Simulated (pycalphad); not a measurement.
Source of the numbers: pycalphad with the COST 507 light-alloy database (1999); pressure 1 atm. The data set is of 1999 and partly superseded. The system is extrapolated from its subsystems; higher-order compounds may be missing. Phase fractions are per mole of atoms.

**Question.** Give the equilibrium state of Mg-3.35Zn-1.95Cr (at.%) at 790 K.

**Answer.** HCP_A3, fraction 0.831, with 1.4 Zn, <0.01 Cr at.%; LIQUID, fraction 0.149, with 14.9 Zn, <0.01 Cr at.%; BCC_A2, fraction 0.019, with <0.01 Zn, 99.99 Cr at.%.

**Question.** Give the equilibrium state of Mg-3.35Zn-1.95Cr (at.%) at 1090 K.

**Answer.** 
```
T = 1090.00 K, P = 101325 Pa, N = 1 mol of atoms
G = -55918 J/mol, H = 31090 J/mol, S = 79.82 J/(mol K)  (SER reference)
chemical potentials (J/mol): Mg -54410, Zn -106735, Cr -41869
phase             fraction      x(Mg)      x(Zn)      x(Cr)
LIQUID              0.9805     0.9658     0.0342   3.72e-05
BCC_A2              0.0195   4.93e-05   4.92e-07     1.0000
```

BCC_A2 is bcc; HCP_A3 is hcp.
